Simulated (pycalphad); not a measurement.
**Effect of Zn content in Al-Zn**

Source of the numbers: pycalphad with the COST 507 light-alloy database (1999); pressure 1 atm. These are 1990s assessments: newer ones move some temperatures and phases. Amounts are mole fractions of atoms. Diffusion is slow at the low end, where real alloys seldom reach equilibrium.

Task: One of these alloys has its liquidus at 596 °C, its solidus at 517 °C, and holds fcc 0.82, hcp (Zn) 0.18 at 77 °C. Which?
A. Al-18.67Zn (at.%)
B. Al-24.9Zn (at.%)
C. Al-37.35Zn (at.%)
D. Al-6.22Zn (at.%)

Result: A, Al-18.67Zn (at.%). The others: Al-6.22Zn (at.%), liquidus 637, solidus 606; Al-24.9Zn (at.%), liquidus 578, solidus 485; Al-37.35Zn (at.%), liquidus 545, solidus 450
